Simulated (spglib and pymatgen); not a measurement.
# La2MoO5 structure problem

Space group I4/m (No. 87); a = b = 9.026 Å, c = 6.098 Å, α = β = γ = 90.00°

```json
[
 {"atom": "La", "site": "8h", "symmetry": "m..", "x": "0.3921", "y": "0.1784", "z": "0.0000"},
 {"atom": "Mo", "site": "4e", "symmetry": "4..", "x": "0.0000", "y": "0.0000", "z": "0.2044"},
 {"atom": "O", "site": "4d", "symmetry": "-4..", "x": "0.0000", "y": "0.5000", "z": "0.2500"},
 {"atom": "O", "site": "16i", "symmetry": "1", "x": "0.1894", "y": "0.0949", "z": "0.2654"}
]
```

Q: Which reflections appear in the electron diffraction pattern down [110]?

A: one of each Friedel pair, out to 0.78 1/Å (kinematic intensities, thin crystal, no double diffraction; above 0.5 % of the strongest):

```csv
hkl,g (1/Å),d (Å),I (%)
2 -2 0,0.313,3.191,7.3
002,0.328,3.049,7.4
1 -1 2,0.363,2.751,51
1 -1 -2,0.363,2.751,51
2 -2 2,0.454,2.205,15
2 -2 -2,0.454,2.205,15
3 -3 2,0.573,1.745,25
3 -3 -2,0.573,1.745,25
4 -4 0,0.627,1.596,18
004,0.656,1.525,100
1 -1 4,0.674,1.483,0.9
1 -1 -4,0.674,1.483,0.9
4 -4 2,0.707,1.414,1.3
4 -4 -2,0.707,1.414,1.3
5 -5 0,0.783,1.276,8.8
```

Coordinates from mp-1105399 of the Materials Project (computed, not measured). Worked out with spglib and pymatgen to 0.01 Å.
